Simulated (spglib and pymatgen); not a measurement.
# Rb$_{2}$S: one structure

Rb$_{2}$S: hexagonal, a = 5.5605 Å, b = 5.5605 Å, c = 7.7568 Å, α = 90.00°, β = 90.00°, γ = 120.00°.

Question: Compute d for (-2 3 3) and (-1 1 0) and their interplanar angle.

Answer: d(-2 3 3) = 1.488 Å, d(-1 1 0) = 4.815 Å, angle between normals 39.4°; both lie in the zone [-3 -3 1].

Question: Compute d for (122) and (-1 3 3) and their interplanar angle.

Answer: d(122) = 1.648 Å, d(-1 3 3) = 1.488 Å, angle between normals 34.3°; both lie in the zone [0 -1 1].

Question: Give the spacings of the planes (3 -2 0) and (3 1 -1) and the angle between them.

Answer: d(3 -2 0) = 1.820 Å, d(3 1 -1) = 1.316 Å, angle between normals 55.4°; both lie in the zone [239].

Structure: Materials Project mp-721469, relaxed with DFT. Worked out with spglib and pymatgen to 0.01 Å.
